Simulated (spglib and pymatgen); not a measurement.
Film: CeCuGe, P6₃/mmc (No. 194), a = b = 4.2661 Å, c = 8.0556 Å, α = β = 90.00°, γ = 120.00°.

Substrate: Al2O3, R-3c, hexagonal axes (No. 167), a = b = 4.8050 Å, c = 13.1162 Å, α = β = 90.00°, γ = 120.00°; face (001).

Q: Find a small coincidence cell for low-index faces of CeCuGe on Al2O3 (001), and its misfit.

A: This is not unique; one that fits is lattice matching after Zur and McGill, cells up to 250 Å², about 3 % in length and 1 % in angle, strain as put on the film; geometry alone, chemistry at the interface ignored.

```csv
film face,film meshes,substrate meshes,area (Å²),side 1 (Å),side 2 (Å),angle (°),strain 1 (%),strain 2 (%)
(001),4,3,60.0,8.32,8.32,60.0,-2.5,-2.5
(100),6,10,200.0,8.32,24.03,90.0,-2.5,-0.6
(110),none,–,–,–,–,–,–,–
(101),none,–,–,–,–,–,–,–
```

Al2O3: Structure: Materials Project mp-1143, relaxed with DFT.

Coordinates from mp-20766 of the Materials Project (computed, not measured). Worked out with spglib and pymatgen to 0.01 Å.
